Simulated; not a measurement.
# Na3Be (built on the sites of a database entry of CaTl3): from the cell to its phonons

Aim: the vibrations of Na3Be (built on the sites of a database entry of CaTl3), their spectra, and whether the structure is stable.

Main program and level: unnamed code; DFT LDA, scalar-relativistic, plane waves, norm-conserving pseudopotentials.

The structure was built from a prototype and need not be the compound's stable phase.

## 1. The starting structure

Symmetry: Pm-3m, No. 221, cubic system. The conventional cell has a = 4.795 Å, b = 4.795 Å, c = 4.795 Å, α = 90.00°, β = 90.00°, γ = 90.00°. Nearest to Be lie 12 Na at 3.39 Å. Na has 4 Be at 3.39 Å and 8 Na at 3.39 Å nearest. Farther neighbours are not listed.

## 2. Bringing the structure to rest

Harmonic phonons are second derivatives at a point where the forces vanish, and they are wanted at zero stress, so atoms and cell are relaxed first.

Contents of input.yaml:

```yaml
crystal:
  lattice:
    - [4.79487, 0.0, 0.0]
    - [0.0, 4.79487, 0.0]
    - [0.0, 0.0, 4.79487]
  atoms:
    - { symbol: Be, position: [0.0, 0.0, 0.0] }
    - { symbol: Na, position: [0.0, 0.5, 0.5] }
    - { symbol: Na, position: [0.5, 0.0, 0.5] }
    - { symbol: Na, position: [0.5, 0.5, 0.0] }
kpoints:
  mp_grid: { grid: [10, 10, 10] }
hamiltonian:
  xc: lda
  pseudopotentials: { kind: nc }
scf:
  occupations: { method: gaussian, width: 0.1 }
output:
  forces: true
  stress: true
  eigenvalues: true
  write_density: true
  write_potential: true
  elf: true
  volumetric_format: npy
relax:
  adjacent_minimum: "off"
  f_tol: 0.005
  max_steps: 80
  cell: { stress_tol: 0.05 }
```

Launch:

```bash
dft run input.yaml --threads 8 --pin off --max-ram 14336MiB --backend cpu --events-out ev --progress --plain --runs-dir out
```

Numbers of over 12 decimals in the logs are rounded to 6 here.

Output:

```text
Engine: dft, aarch64-unknown-linux-gnu
Pseudopotentials: kind: nc
Pseudopotential: Be, nc, valence charge 4, recommended cutoff 1197.300995 eV (normal), Be.nc.paw (PseudoDojo's, or run here from an input of PseudoDojo's: the run reads no file of this project's for it)
Pseudopotential: Na, nc, valence charge 9, recommended cutoff 1197.300995 eV (normal), Na.nc.paw (PseudoDojo's, or run here from an input of PseudoDojo's: the run reads no file of this project's for it)
Functional definition: SPW92
  exchange = slater_x
  correlation = pw_c
Crystal: 4 atoms, lattice volume = 110.238 Å³
Basis set: ecut = 1197.300995 eV, 10395 PW (Γ)
Bands: 20, of which v1, the nominal top of the filled ones, is band 16 counted from 1 (15 counted from 0)
Symmetry: 48 space group operations
Space group: Pm-3m (ITA 221), of the structure as read, at distance tolerance 4.8e-5 Å
k-points: 56 of 1000
Non-local potential: Be, projectors of the file, l = 0: 2, l = 1: 2
Non-local potential: Na, projectors of the file, l = 0: 2, l = 1: 2
Initial density: superposition of atomic densities (chi_scale 0.1, normalization cell, long waves kept (reshape's long-wave potential 0.00 eV rms))
Initial wavefunctions: pseudopotential atomic-orbital guess
Functional: x = slater, c = lda
SCF iter   1: F=—  HF=-4097.830103 eV  |F-HF|=—  |Δ(HF+E_count)|=         —  Δρ=1.15e-2  dr2=7.78e-2  ethr=3.10e-3  ⟨swp⟩=5.9  Hψ=5725  notcnv=0
preconditioner: auto → Kerker (q_TF=auto, 2.208 Å⁻¹)  [metal: Δε(μ)=0.007 eV  Ē_g=4.131 eV  σ=0.100 eV  W_gap=0.04  n_scr=18 (ndim 8)  ℏωp=7.9 eV  f_vac=0.000  D(μ)=1.67/eV (n_scr^D=6)]
SCF iter   2: F=—  HF=-4097.818209 eV  |F-HF|=—  |Δ(HF+E_count)|=   1.19e-2  Δρ=6.13e-3  dr2=3.57e-2  ethr=2.51e-4  ⟨swp⟩=1.5  Hψ=1610  notcnv=0
SCF iter   3: F=—  HF=-4097.809602 eV  |F-HF|=—  |Δ(HF+E_count)|=   8.61e-3  Δρ=1.23e-3  dr2=2.74e-3  ethr=1.15e-4  ⟨swp⟩=2.0  Hψ=2058  notcnv=0
SCF iter   4: F=—  HF=-4097.808984 eV  |F-HF|=—  |Δ(HF+E_count)|=   6.18e-4  Δρ=1.60e-4  dr2=3.83e-5  ethr=8.83e-6  ⟨swp⟩=1.9  Hψ=1191  notcnv=0
SCF iter   5: F=—  HF=-4097.808871 eV  |F-HF|=—  |Δ(HF+E_count)|=   1.13e-4  Δρ=4.69e-5  dr2=2.90e-6  ethr=1.24e-7  ⟨swp⟩=2.0  Hψ=1246  notcnv=0  defer=1
SCF iter   6: F=—  HF=-4097.808871 eV  |F-HF|=—  |Δ(HF+E_count)|=   9.11e-7  Δρ=1.22e-5  dr2=2.88e-7  ethr=9.35e-9  ⟨swp⟩=1.1  Hψ=1106  notcnv=0  defer=1
SCF iter   7: F=-4097.808871 eV  HF=-4097.808871 eV  |F-HF|=4.65e-9  |Δ(HF+E_count)|=   1.87e-8  Δρ=3.13e-6  dr2=1.03e-8  ethr=3.23e-10  ⟨swp⟩=11.5  Hψ=7283  notcnv=0
SCF 1 converged in 7 iterations: F = -4097.808871 eV  dr2 = 1.03e-8
relax step   1: F+E_penalty+E_count = -4097.80887143 eV  Δ(F+E_penalty+E_count) = +0.000e0 eV  max|allowed force component| = 3.435e-28 eV/Å  Δτ_max = 0.0000 Å  P = -1.792 GPa  Ω = 110.238 Å³  (7 SCF iters, dr2 threshold 1.00e-7 eV, accepted)
Crystal: 4 atoms, lattice volume = 103.695 Å³
Basis set: ecut = 1197.300995 eV, 9771 PW (Γ)
Initial density: handed on by an earlier stage of this run
Initial wavefunctions: those handed on with the density
iter 1 solved again at ethr=6.86e-6 eV; its pass at ethr=3.10e-3 eV (dr2=2.13e-3 eV) is discarded
SCF iter   1: F=—  HF=-4097.870910 eV  |F-HF|=—  |Δ(HF+E_count)|=         —  Δρ=7.98e-4  dr2=2.00e-3  ethr=6.86e-6  ⟨swp⟩=2.1  Hψ=6771  notcnv=0
preconditioner: auto → Kerker (q_TF=auto, 2.231 Å⁻¹)  [metal: Δε(μ)=0.011 eV  Ē_g=4.279 eV  σ=0.100 eV  W_gap=0.06  n_scr=18 (ndim 8)  ℏωp=8.2 eV  f_vac=0.000  D(μ)=1.61/eV (n_scr^D=6)]
SCF iter   2: F=—  HF=-4097.870607 eV  |F-HF|=—  |Δ(HF+E_count)|=   3.03e-4  Δρ=4.91e-4  dr2=8.89e-4  ethr=6.47e-6  ⟨swp⟩=1.0  Hψ=1121  notcnv=0
SCF iter   3: F=—  HF=-4097.870355 eV  |F-HF|=—  |Δ(HF+E_count)|=   2.51e-4  Δρ=9.01e-5  dr2=1.24e-5  ethr=2.87e-6  ⟨swp⟩=1.9  Hψ=1241  notcnv=0
SCF iter   4: F=—  HF=-4097.870249 eV  |F-HF|=—  |Δ(HF+E_count)|=   1.06e-4  Δρ=3.75e-5  dr2=1.45e-6  ethr=4.01e-8  ⟨swp⟩=1.6  Hψ=1194  notcnv=0
SCF iter   5: F=-4097.870248 eV  HF=-4097.870248 eV  |F-HF|=1.64e-9  |Δ(HF+E_count)|=   3.53e-7  Δρ=9.56e-6  dr2=2.83e-8  ethr=1.29e-9  ⟨swp⟩=10.6  Hψ=7662  notcnv=0
SCF 2 converged in 5 iterations: F = -4097.870248 eV  dr2 = 2.83e-8
relax step   2: F+E_penalty+E_count = -4097.87024849 eV  Δ(F+E_penalty+E_count) = -6.138e-2 eV  max|allowed force component| = 5.257e-29 eV/Å  Δτ_max = 0.0000 Å  P = -1.165 GPa  Ω = 103.695 Å³  energy of the carried Pulay correction = +2.807e-4 eV  (5 SCF iters, dr2 threshold 4.00e-7 eV, accepted)
Crystal: 4 atoms, lattice volume = 93.408 Å³
Basis set: ecut = 1197.300995 eV, 8733 PW (Γ)
iter 1 solved again at ethr=2.81e-5 eV; its pass at ethr=3.10e-3 eV (dr2=8.70e-3 eV) is discarded
SCF iter   1: F=—  HF=-4097.903283 eV  |F-HF|=—  |Δ(HF+E_count)|=         —  Δρ=1.69e-3  dr2=8.69e-3  ethr=2.81e-5  ⟨swp⟩=1.0  Hψ=6780  notcnv=0
preconditioner: auto → Kerker (q_TF=auto, 2.270 Å⁻¹)  [metal: Δε(μ)=0.019 eV  Ē_g=4.557 eV  σ=0.100 eV  W_gap=0.11  n_scr=18 (ndim 8)  ℏωp=8.6 eV  f_vac=0.000  D(μ)=1.49/eV (n_scr^D=6)]
SCF iter   2: F=—  HF=-4097.901869 eV  |F-HF|=—  |Δ(HF+E_count)|=   1.41e-3  Δρ=1.06e-3  dr2=3.84e-3  ethr=2.80e-5  ⟨swp⟩=1.0  Hψ=1120  notcnv=0
SCF iter   3: F=—  HF=-4097.900734 eV  |F-HF|=—  |Δ(HF+E_count)|=   1.14e-3  Δρ=1.87e-4  dr2=3.71e-5  ethr=1.24e-5  ⟨swp⟩=1.9  Hψ=1247  notcnv=0
SCF iter   4: F=—  HF=-4097.900628 eV  |F-HF|=—  |Δ(HF+E_count)|=   1.06e-4  Δρ=7.05e-5  dr2=4.60e-6  ethr=1.20e-7  ⟨swp⟩=1.3  Hψ=1139  notcnv=0
SCF iter   5: F=-4097.900627 eV  HF=-4097.900627 eV  |F-HF|=5.22e-10  |Δ(HF+E_count)|=   8.88e-7  Δρ=1.54e-5  dr2=8.53e-8  ethr=1.29e-9  ⟨swp⟩=8.8  Hψ=8050  notcnv=0
SCF 3 converged in 5 iterations: F = -4097.900627 eV  dr2 = 8.53e-8
relax step   3: F+E_penalty+E_count = -4097.90062663 eV  Δ(F+E_penalty+E_count) = -3.038e-2 eV  max|allowed force component| = 1.052e-28 eV/Å  Δτ_max = 0.0000 Å  P = +0.371 GPa  Ω = 93.408 Å³  energy of the carried Pulay correction = +7.587e-4 eV  (5 SCF iters, dr2 threshold 4.00e-7 eV, accepted)
[...]
relax step   4: F+E_penalty+E_count = -4097.90277929 eV  Δ(F+E_penalty+E_count) = -2.153e-3 eV  max|allowed force component| = 3.675e-29 eV/Å  Δτ_max = 0.0000 Å  P = -0.046 GPa  Ω = 95.700 Å³  energy of the carried Pulay correction = +6.481e-4 eV  (4 SCF iters, dr2 threshold 3.44e-7 eV, accepted)
Initial wavefunctions: pseudopotential atomic-orbital guess (no wavefunctions were taken with the density)
iter 1 solved again at ethr=1.50e-7 eV; its pass at ethr=3.10e-3 eV (dr2=4.64e-5 eV) is discarded
SCF iter   1: F=—  HF=-4097.901911 eV  |F-HF|=—  |Δ(HF+E_count)|=         —  Δρ=1.53e-4  dr2=1.13e-6  ethr=1.50e-7  ⟨swp⟩=4.3  Hψ=9107  notcnv=0
preconditioner: auto → Kerker (q_TF=auto, 2.261 Å⁻¹)  [metal: Δε(μ)=0.030 eV  Ē_g=4.483 eV  σ=0.100 eV  W_gap=0.17  n_scr=18 (ndim 8)  ℏωp=8.5 eV  f_vac=0.000  D(μ)=1.57/eV (n_scr^D=6)]
SCF iter   2: F=—  HF=-4097.902104 eV  |F-HF|=—  |Δ(HF+E_count)|=   1.94e-4  Δρ=7.79e-5  dr2=3.42e-7  ethr=3.64e-9  ⟨swp⟩=1.3  Hψ=1155  notcnv=0
SCF iter   3: F=—  HF=-4097.902104 eV  |F-HF|=—  |Δ(HF+E_count)|=   1.24e-7  Δρ=2.95e-6  dr2=1.20e-8  ethr=1.10e-9  ⟨swp⟩=1.0  Hψ=1120  notcnv=0
SCF iter   4: F=—  HF=-4097.902104 eV  |F-HF|=—  |Δ(HF+E_count)|=   1.73e-9  Δρ=1.13e-6  dr2=1.31e-9  ethr=3.88e-11  ⟨swp⟩=2.1  Hψ=1409  notcnv=0
SCF iter   5: F=-4097.902104 eV  HF=-4097.902104 eV  |F-HF|=1.00e-11  |Δ(HF+E_count)|=  1.95e-10  Δρ=1.49e-7  dr2=2.85e-11  ethr=1.00e-12  ⟨swp⟩=5.5  Hψ=5323  notcnv=0
SCF 5 converged in 5 iterations: F = -4097.902104 eV  dr2 = 2.85e-11
relax step   5: F+E_penalty+E_count = -4097.90210446 eV  Δ(F+E_penalty+E_count) = +6.748e-4 eV  max|allowed force component| = 6.087e-29 eV/Å  Δτ_max = 0.0000 Å  P = -0.044 GPa  Ω = 95.700 Å³  stress off target by 4.36e-2 GPa  SCF on the basis re-selected at this cell (its energy is not comparable with the rows above)  (5 SCF iters)
basis re-selected at this cell: Δ(F+E_penalty+E_count) = +6.748e-4 eV, ΔP = +0.003 GPa vs the last step (what re-selecting the basis moved, of the pressure what is left beyond the Pulay correction that the steps carried, after the strain that the cell walked since its last selection, with what the two solves' SCF thresholds leave and, on support functions, any second-order correction that the steps lacked; it is no measure of the basis error at this ecutwfc). The dense FFT grid was sized anew with the basis: this SCF ran on 54×54×54 points, the steps before it on 60×60×60, so part of this shift can come from that change (see relax.cell in the input reference). [rest of the remark cut]
SCF converged after 5 iterations
Free energy (F): -4097.902104 eV
Harris-Foulkes:  -4097.902104 eV  (|F-HF|=1.00e-11)
Internal energy: -4097.894277 eV  (E = F + TS)
E sigma→0 (E₀):  -4097.898191 eV
Entropy (-TS):   -0.007827 eV (-1.957 meV/atom)
Fermi energy:    2.883856 eV
--- Per-component energies (eV) ---
  E_band       = -875.109536
  E_kinetic    = 2495.018894
  E_local      = -4361.335186  (includes V_loc(G=0)·N_el)
  E_nonlocal   = -1439.032407
  E_hartree    = 1612.306867
  E_xc         = -604.469539
  E_vxc        = -794.374511  (∫ρ·V_xc dr)
  E_ewald      = -1800.382906
  E_smearing   = -0.007827  (= −TS)
  E_closure    = -0.000000  (closes the sum)
  Σ components = -4097.902104   (vs F -4097.902104, Δ=0.00e0)
--- Forces (eV/Å), atoms counted from 1 ---
  atom   1  Be     0.00000000     0.00000000     0.00000000
  atom   2  Na    -0.00000000    -0.00000000     0.00000000
  atom   3  Na     0.00000000     0.00000000     0.00000000
  atom   4  Na    -0.00000000    -0.00000000     0.00000000
  max |Σ_I F_I| component: 1.20e-28 eV/Å
--- Stress (GPa, compression-positive) ---
       -0.043627      -0.000000       0.000000
       -0.000000      -0.043627      -0.000000
        0.000000      -0.000000      -0.043627
  P = ⅓ Tr σ = -0.0436 GPa (-0.436 kbar)
--- Band table (eV; the first three rows and the last of 56) ---
  k-point 0: bands = [... 12 lower, -21.6623, -1.8638, 4.0892, 4.0892, 4.0892, 4.2105, 6.5187, 6.5187]
  k-point 1: bands = [... 12 lower, -21.6630, -1.7965, 3.3454, 4.1325, 4.1325, 4.6188, 6.5774, 6.9993]
  k-point 2: bands = [... 12 lower, -21.6644, -1.5971, 2.4175, 4.2562, 4.2562, 4.9042, 6.7448, 7.9342]
  k-point 55: bands = [... 12 lower, -21.6389, 1.2716, 2.6770, 2.6770, 2.6770, 3.7758, 4.8268, 4.8268]
--- Relaxed structure (4 steps of the walk, 4 accepted, 1 SCFs on fresh bases) ---
  F+E_penalty+E_count = -4097.90210446 eV   max|allowed force component| = 6.087e-29 eV/Å   (the final SCF, on the basis selected at the relaxed cell)
  cell:  # Å, volume = 95.6995 Å³
    - [4.574075, 0, 0]
    - [0, 4.574075, 0]
    - [0, 0, 4.574075]
  atoms:
    - { symbol: Be, position: [0, 0, 0] }
    - { symbol: Na, position: [0, 0.5, 0.5] }
    - { symbol: Na, position: [0.5, 0, 0.5] }
    - { symbol: Na, position: [0.5, 0.5, 0] }
```

Wall time 13 s (8 threads of Arm Neoverse V2, shared host); peak memory 1 GiB.

The steps of the relaxation:

| step | energy less that of the first step (eV) | largest force component (eV/Å) | pressure (GPa) | volume (Å³) |
| --- | --- | --- | --- | --- |
| 1 | 0.0000 | 0.0000 | -1.79 | 110.24 |
| 2 | -0.0614 | 0.0000 | -1.17 | 103.70 |
| 3 | -0.0918 | 0.0000 | 0.37 | 93.41 |
| 4 | -0.0939 | 0.0000 | -0.05 | 95.70 |
| 5* | -0.0932 | 0.0000 | -0.04 | 95.70 |

Relaxation steps marked * repeat the geometry before them on a plane-wave basis chosen anew for their cell, so energy and pressure can jump there.

The run keeps the 48 symmetry operations that it works with, so distortions that break them were not tested.

| conventional cell, symmetrised | before | after | change |
| --- | --- | --- | --- |
| a (Å) | 4.795 | 4.574 | -4.6 % |
| b (Å) | 4.795 | 4.574 | -4.6 % |
| c (Å) | 4.795 | 4.574 | -4.6 % |
| volume (Å³/atom) | 27.56 | 23.92 | -13.2 % |

Final coordinates:

```cif
data_structure
_symmetry_space_group_name_H-M 'P 1'
_symmetry_Int_Tables_number 1
_cell_length_a 4.5741
_cell_length_b 4.5741
_cell_length_c 4.5741
_cell_angle_alpha 90.000
_cell_angle_beta 90.000
_cell_angle_gamma 90.000
_cell_volume 95.70
loop_
_atom_site_label
_atom_site_type_symbol
_atom_site_fract_x
_atom_site_fract_y
_atom_site_fract_z
_atom_site_occupancy
Be1 Be 0.00000 0.00000 0.00000 1
Na2 Na 0.00000 0.50000 0.50000 1
Na3 Na 0.50000 0.00000 0.50000 1
Na4 Na 0.50000 0.50000 0.00000 1
```

Numbers from this step:

* pressure: -0.04363 GPa
* volume per atom: 23.92 Å³
* gap on the k-mesh: 0 eV

ELF in the ac plane at fractional y = 0.000, with atoms of Be and Na within 0.2 Å of it. It is the smooth field of the valence electrons, not physical close to the nuclei.

Ten even steps from '_' (0.46 × 1e-1) to '@' (8.96 × 1e-1), each cell a mean:
```
%%::--%%##++==--==**%%##..++
..::**%%##++--::--**##%%==..
**##%%##++::____..--**%%%%##
%%%%##++..__________::**##%%
****++::__..==++::____--****
====--____++@@@@%%::__..--==
----::__..####==@@++____::--
====::____**%%##@@==____--==
**++==..__::**##++..__::++++
####**--______..____..++####
%%%%%%**--..______::++##%%%%
::==##%%**==::::--++##%%**--
==..==%%##++==--==**%%##::::
@@==::%%##**==--==**%%**..%%
```
Columns run along a (4.6 Å), rows up along c (4.6 Å). Atoms in or near the plane, at fractional coordinates: Be at (0.00, 0.00), Na at (0.50, 0.50).

Valence density in the ac plane at fractional y = 0.000, with atoms of Be and Na within 0.2 Å of it. It is the smooth field of the valence electrons, not physical close to the nuclei.

Values in e/Å³, 14 rows by 14 columns, each cell a mean:
```
 7  1  0  0  0  0  0  0  0  0  0  0  0  3
 0  0  0  0  0  0  0  0  0  0  0  0  0  0
 0  0  0  0  0  0  0  0  0  0  0  0  0  0
 0  0  0  0  0  0  0  0  0  0  0  0  0  0
 0  0  0  0  0  0  1  1  0  0  0  0  0  0
 0  0  0  0  0  1  6  9  3  0  0  0  0  0
 0  0  0  0  0  2 14 16  9  1  0  0  0  0
 0  0  0  0  0  2 11 14  6  1  0  0  0  0
 0  0  0  0  0  0  2  2  1  0  0  0  0  0
 0  0  0  0  0  0  0  0  0  0  0  0  0  0
 0  0  0  0  0  0  0  0  0  0  0  0  0  0
 0  0  0  0  0  0  0  0  0  0  0  0  0  0
 3  1  0  0  0  0  0  0  0  0  0  0  0  1
19  3  0  0  0  0  0  0  0  0  0  0  0  7
```
Columns run along a (4.6 Å), rows up along c (4.6 Å). Atoms in or near the plane, at fractional coordinates: Be at (0.00, 0.00), Na at (0.50, 0.50).

Electrostatic potential energy in the ac plane at fractional y = 0.000, with atoms of Be and Na within 0.2 Å of it. With pseudopotentials it is smooth inside the atoms' cores, unlike the true potential.

Ten even steps from '_' (-60 eV) to '@' (6 eV), each cell a mean:
```
..==%%@@@@@@@@@@@@@@@@%%##--
**##%%@@@@@@@@@@@@@@@@@@%%##
%%@@@@@@@@@@@@@@@@@@@@@@@@%%
@@@@@@@@@@@@@@@@@@@@@@@@@@@@
@@@@@@@@@@%%%%##%%@@@@@@@@@@
@@@@@@@@@@##==::++%%@@@@@@@@
@@@@@@@@%%**____::##@@@@@@@@
@@@@@@@@%%##::__==%%@@@@@@@@
@@@@@@@@@@%%##**##%%@@@@@@@@
@@@@@@@@@@@@%%%%@@@@@@@@@@@@
@@@@@@@@@@@@@@@@@@@@@@@@@@@@
##%%@@@@@@@@@@@@@@@@@@@@%%%%
--++%%@@@@@@@@@@@@@@@@@@##==
__--##@@@@@@@@@@@@@@@@%%**..
```
Columns run along a (4.6 Å; values clipped at the 3rd and 97th percentile), rows up along c (4.6 Å). Atoms in or near the plane, at fractional coordinates: Be at (0.00, 0.00), Na at (0.50, 0.50).

In this step the volume went from 27.56 to 23.92 Å³/atom.

## 3. Relaxation

The relaxation is repeated from its end on the same settings, as a check that it has come to rest.

Edit input.yaml of step 2 so:

```diff
@@ -2,5 +2,5 @@
   lattice:
-    - [4.79487, 0.0, 0.0]
-    - [0.0, 4.79487, 0.0]
-    - [0.0, 0.0, 4.79487]
+    - [4.5740749893, 0.0, 0.0]
+    - [0.0, 4.5740749893, 0.0]
+    - [0.0, 0.0, 4.5740749893]
   atoms:
```

Output:

```text
[...]
Crystal: 4 atoms, lattice volume = 95.700 Å³
Basis set: ecut = 1197.300995 eV, 9045 PW (Γ)
Bands: 20, of which v1, the nominal top of the filled ones, is band 16 counted from 1 (15 counted from 0)
Symmetry: 48 space group operations
[...]
k-points: 56 of 1000
[...]
--- Relaxed structure (1 steps of the walk, 1 accepted, 1 SCFs on fresh bases) ---
[...]
cell:  # Å, volume = 95.6995 Å³
    - [4.5740749893, 0.0, 0.0]
    - [0.0, 4.5740749893, 0.0]
    - [0.0, 0.0, 4.5740749893]
  atoms:
    - { symbol: Be, position: [0.0, 0.0, 0.0] }
    - { symbol: Na, position: [0.0, 0.5, 0.5] }
    - { symbol: Na, position: [0.5, 0.0, 0.5] }
    - { symbol: Na, position: [0.5, 0.5, 0.0] }
[key lines of the parts left out:]
SCF converged after 4 iterations
Free energy (F): -4097.902104 eV
Fermi energy:    2.883856 eV
P = ⅓ Tr σ = -0.0436 GPa (-0.436 kbar)
```

Run time: 5.3 s. Hardware: 8 threads; peak memory 0.9 GiB.

Little changed from the start: no atom moved by 0.005 Å and no cell edge by 0.1 %.

In this step the volume went from 23.92 to 23.92 Å³/atom.

## 4. Tight relaxation

Phonons need a cell at rest on their own settings, so the relaxation is repeated with tight tolerances on forces and stress, using the mesh and the filling of the phonon run that follows.

input.yaml, the sections that differ from step 3:

```yaml
kpoints:
  mp_grid: { grid: [12, 12, 12] }
scf:
  occupations: { method: methfessel_paxton, width: 0.2 }
output:
  forces: true
  stress: true
  eigenvalues: true
relax:
  adjacent_minimum: "off"
  f_tol: 0.001
  max_steps: 60
  cell: { stress_tol: 0.01 }
# crystal, hamiltonian: as in step 3
```

Output:

```text
[...]
Crystal: 4 atoms, lattice volume = 95.700 Å³
Basis set: ecut = 1197.300995 eV, 9045 PW (Γ)
Bands: 20, of which v1, the nominal top of the filled ones, is band 16 counted from 1 (15 counted from 0)
Symmetry: 48 space group operations
[...]
k-points: 84 of 1728
[...]
--- Relaxed structure (3 steps of the walk, 3 accepted, 1 SCFs on fresh bases) ---
[...]
cell:  # Å, volume = 95.4652 Å³
    - [4.570338, 0.0, 0]
    - [0.0, 4.570338, 0]
    - [0, 0, 4.570338]
  atoms:
    - { symbol: Be, position: [0, 0, 0] }
    - { symbol: Na, position: [0, 0.500000, 0.500000] }
    - { symbol: Na, position: [0.500000, 0, 0.500000] }
    - { symbol: Na, position: [0.500000, 0.500000, 0] }
[key lines of the parts left out:]
SCF converged after 5 iterations
Free energy (F): -4097.895294 eV
Fermi energy:    2.877584 eV
P = ⅓ Tr σ = -0.0001 GPa (-0.001 kbar)
```

Run time: 13 s. Hardware: 8 threads; peak memory 1 GiB; 99 s of CPU time.

Little changed from the start: no atom moved by 0.005 Å and no cell edge by 0.1 %.

Numbers from this step:

| Item | Value |
| --- | --- |
| pressure | -5.36e-5 GPa |
| volume per atom | 23.87 Å³ |

The forces vanish by symmetry and the pressure is 0.000 GPa, within the tolerances set. The cell now holds 23.87 Å³/atom.

[end of part 1 of 2]

[Logs are printed without paths, hosts, clocks, repeated set-up lines and the standing remarks that a program may print on its own settings, such as how far it seeks lower states.]

[Hosts, paths, dates, database ids (printed as entryN), source tags and the programs' standing remarks are cut or masked in the printed files.]
